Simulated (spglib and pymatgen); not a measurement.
## MgNi₃B₂ structure problem

Space group P6₄22 (No. 181); a = b = 4.8440 Å, c = 8.6941 Å, α = β = 90.00°, γ = 120.00°

```json
[
 {"atom": "Mg", "site": "3a", "symmetry": "222", "x": "0.0000", "y": "0.0000", "z": "0.0000"},
 {"atom": "Ni", "site": "6f", "symmetry": "2..", "x": "0.5000", "y": "0.5000", "z": "0.4591"},
 {"atom": "Ni", "site": "3d", "symmetry": "222", "x": "0.5000", "y": "0.0000", "z": "0.5000"},
 {"atom": "B", "site": "6i", "symmetry": "..2", "x": "0.6133", "y": "0.2267", "z": "0.0000"}
]
```

Problem. List the strongest reflections for Cu Kα radiation (λ = 1.54184 Å).

Solution. Simulated powder pattern, Cu Kα, λ = 1.54184 Å (kinematic, ideal powder, no thermal factors, no anomalous dispersion; the 30 strongest lines at most, above 1 %, up to 2θ = 90°):

```tsv
2θ (°)	I/Imax (%)	hkl
21.18	33	(1 0 -1 0)
23.55	4.8	(1 0 -1 1)
29.59	8.3	(1 0 -1 2)
30.85	24	(0003)
37.12	2.7	(1 1 -2 0)
37.73	32	(1 0 -1 3)
38.59	1.9	(1 1 -2 1)
42.74	3.7	(1 1 -2 2)
43.13	100	(2 0 -2 0)
47.09	26	(1 0 -1 4)
49.02	22	(1 1 -2 3)
53.96	38	(2 0 -2 3)
56.92	13	(1 1 -2 4)
57.36	3.5	(1 0 -1 5)
58.18	3.0	(2 1 -3 0)
59.24	2.1	(2 1 -3 1)
62.34	3.5	(2 1 -3 2)
64.29	2.3	(0006)
66.16	2.0	(1 1 -2 5)
67.32	11	(2 1 -3 3)
70.78	1.1	(3 0 -3 2)
74.00	9.8	(2 1 -3 4)
75.49	4.7	(3 0 -3 3)
79.08	15	(2 2 -4 0)
80.58	4.8	(2 0 -2 6)
80.68	8.6	(1 0 -1 7)
81.92	3.6	(3 0 -3 4)
82.30	1.5	(2 1 -3 5)
87.25	8.2	(2 2 -4 3)
88.46	7.1	(1 1 -2 7)
```

The structure is the DFT-relaxed one (GGA, GGA+U or r2SCAN) of Materials Project entry mp-571428. (spglib and pymatgen; tolerance 0.01 Å.)
